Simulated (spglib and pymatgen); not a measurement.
## ZnCuF5: one structure

```cif
data_Cu4F20Zn4
_chemical_formula_sum 'Zn4 Cu4 F20'
_space_group_name_H-M_alt 'P21/c'
_space_group_IT_number 14
_space_group_name_Hall '-P 2ybc'
_cell_length_a 4.97863
_cell_length_b 9.58929
_cell_length_c 7.11086
_cell_angle_alpha 90.000
_cell_angle_beta 109.391
_cell_angle_gamma 90.000
loop_
_atom_site_label
_atom_site_type_symbol
_atom_site_symmetry_multiplicity
_atom_site_Wyckoff_symbol
_atom_site_fract_x
_atom_site_fract_y
_atom_site_fract_z
_atom_site_occupancy
Zn1 Zn 4 e 0.52586 0.01207 0.24999 1
Cu1 Cu 4 e 0.09461 0.75626 0.39036 1
F1 F 4 e 0.58804 0.38025 0.06667 1
F2 F 4 e 0.34001 0.89431 0.00065 1
F3 F 4 e 0.12608 0.41051 0.21949 1
F4 F 4 e 0.23127 0.14854 0.15079 1
F5 F 4 e 0.12686 0.68198 0.15012 1
```

Compute the powder pattern for neutron radiation (λ = 1.5401 Å).

Simulated powder pattern, neutron, λ = 1.5401 Å (kinematic, ideal powder, no thermal factors, coherent scattering alone; the 30 strongest lines at most, above 1 %, up to 2θ = 90°):

| 2θ (°) | d (Å) | I/Imax (%) | hkl |
|---|---|---|---|
| 21.04 | 4.218 | 32 | (110) |
| 26.54 | 3.355 | 100 | (120) |
| 28.16 | 3.166 | 54 | (012) |
| 28.61 | 3.116 | 36 | (-1 1 2) |
| 37.28 | 2.409 | 33 | (-2 1 1) |
| 42.91 | 2.105 | 76 | (-1 2 3) |
| 46.17 | 1.964 | 28 | (-2 3 1) |
| 46.49 | 1.951 | 38 | (141) |
| 47.57 | 1.909 | 43 | (132) |
| 48.02 | 1.892 | 97 | (230) |
| 51.36 | 1.777 | 60 | (-1 0 4) |
| 54.24 | 1.689 | 75 | (142) |
| 55.03 | 1.667 | 52 | (-2 4 2) |
| 58.22 | 1.583 | 51 | (024) |
| 59.40 | 1.554 | 24 | (-3 2 2) |
| 59.79 | 1.545 | 38 | (310) |
| 62.80 | 1.478 | 22 | (-2 5 2) |
| 64.76 | 1.438 | 40 | (-1 6 2) |
| 67.58 | 1.385 | 22 | (-3 1 4) |
| 72.04 | 1.309 | 28 | (134) |
| 73.18 | 1.292 | 25 | (025) |
| 74.78 | 1.268 | 24 | (072) |
| 74.90 | 1.266 | 34 | (302) |
| 75.00 | 1.265 | 31 | (-1 7 2) |
| 77.40 | 1.232 | 22 | (144) |
| 79.08 | 1.210 | 23 | (-4 1 3) |
| 80.70 | 1.189 | 25 | (-4 2 1) |
| 81.36 | 1.181 | 34 | (214) |
| 81.48 | 1.180 | 21 | (081) |
| 83.34 | 1.158 | 21 | (-3 3 5) |

The structure is the DFT-relaxed one (GGA, GGA+U or r2SCAN) of Materials Project entry mp-1369804. By spglib and pymatgen, symprec 0.01 Å.
